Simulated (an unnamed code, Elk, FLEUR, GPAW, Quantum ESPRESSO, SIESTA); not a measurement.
Code comparison for CrAs (P6_3/mmc, 4 atoms in the cell)

Self-consistent single point, at a second geometry (lattice scaled by 0.98). First geometry:

```
CrAs
1.0
    3.60838     0.00000     0.00000
   -1.80419     3.12495     0.00000
    0.00000     0.00000     5.93228
Cr As
2 2
Direct
  0.00000   0.00000   0.00000
  0.00000   0.00000   0.50000
  0.33333   0.66667   0.25000
  0.66667   0.33333   0.75000
```
Moments meant for the start (each program seeds them in its own way; μB, in the order of the atoms Cr Cr As As): 3.0 3.0 0.0 0.0.

Shared settings, as the unnamed code writes them: kpoints.mp_grid.grid = 7 7 4; scf.occupations.method = gaussian; scf.occupations.width = 0.05 eV. Potentials and cutoffs stand in the table.

```json
[
 {"code": "unnamed code", "model": "PBEsol, default PAW files made with PBE", "ΔF from the first geometry (meV/atom)": "-36.3", "pressure (GPa)": "-3.99", "size of the net moment (μB/atom)": "1.15", "cutoff": "420 eV"},
 {"code": "FLEUR", "model": "PBEsol, all-electron FLAPW (FLEUR), scalar-relativistic valence", "ΔF from the first geometry (meV/atom)": "–", "pressure (GPa)": "–", "size of the net moment (μB/atom)": "1.16", "cutoff": "Kmax 3.5 1/bohr"},
 {"code": "GPAW", "model": "PBEsol, GPAW PAW datasets PBEsol (made by gpaw-setup)", "ΔF from the first geometry (meV/atom)": "-28.7", "pressure (GPa)": "-2.96", "size of the net moment (μB/atom)": "1.17", "cutoff": "850 eV"},
 {"code": "Elk", "model": "PBEsol, all-electron FP-LAPW, Elk's shipped species files, APW+lo basis with extra local orbitals", "ΔF from the first geometry (meV/atom)": "–", "pressure (GPa)": "–", "size of the net moment (μB/atom)": "1.15", "cutoff": "rgkmax 7.5"},
 {"code": "SIESTA", "model": "GGA PBEsol, numerical atomic orbitals DZP, PseudoDojo PBEsol standard norm-conserving potentials (rewritten from UPF to PSML)", "ΔF from the first geometry (meV/atom)": "-11.6", "pressure (GPa)": "0.65", "size of the net moment (μB/atom)": "1.30", "cutoff": "grid 400 Ry"},
 {"code": "Quantum ESPRESSO", "model": "PBEsol, GBRV 1.5 ultrasoft (PBESOL) pseudopotentials", "ΔF from the first geometry (meV/atom)": "-29.2", "pressure (GPa)": "-3.08", "size of the net moment (μB/atom)": "1.17", "cutoff": "50 Ry"}
]
```

A dash marks a value that a program does not give, or that is left out as unsure.

On the unnamed code's run: the magnetic order is the one reached from the typed start; others were not searched systematically.

The spread over the programs that give each value: ΔF from the first geometry within 24.7 meV/atom; pressure within 4.64 GPa; size of the net moment within 0.15 μB/atom.

SIESTA uses small atom-centred bases, whose incompleteness enters pressures, forces and empty levels differently from a plane-wave cutoff. FLEUR and Elk treat all electrons, but the usual bases taken here (sphere radii, linearisation, local orbitals, empty states) were not tested for convergence, so the values are no reference for the others. The unnamed code's pressure is given at a fixed set of plane waves, as the other plane-wave codes print theirs; with its correction for the finite basis it is -3.94 GPa. In the pressure, SIESTA (by 3.74) lies more than 1 GPa from the median of the plane-wave programs.

The starting cell comes from a database of computed structures (which also holds hypothetical and non-ambient phases and stackings), without a prior relaxation at this level. Its lattice was rescaled by a random factor within 2.5 % of one. For this run, on top of that: lattice scaled by 0.98.

Keys are those of the unnamed code.
